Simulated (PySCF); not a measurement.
CH6GeO. Atoms are numbered in the order given.

```xyz
9

Ge    -0.0984     0.3354     0.0867
C      1.6641    -0.5238     0.1227
O     -1.3389    -0.7879    -0.5667
H     -0.1301     1.5183    -0.8972
H     -0.5059     0.7923     1.5113
H      1.6631    -1.3900     0.8019
H      2.4259     0.1909     0.4720
H      1.9365    -0.8665    -0.8865
H     -1.5140    -1.5327     0.0225
```

Coordinates come from a B3LYP-D3(BJ)/def2-SVP optimisation. One conformer was computed; it need not be the lowest.

Calculation: PBE0/def2-TZVPD (PySCF).

Atomic charges (e):

```tsv
atom	meta-Löwdin	IAO
Ge1	0.76	0.88
C2	-0.57	-0.71
O3	-0.74	-0.78
H4	-0.07	-0.10
H5	-0.09	-0.12
H6	0.13	0.16
H7	0.13	0.16
H8	0.13	0.16
H9	0.33	0.36
```
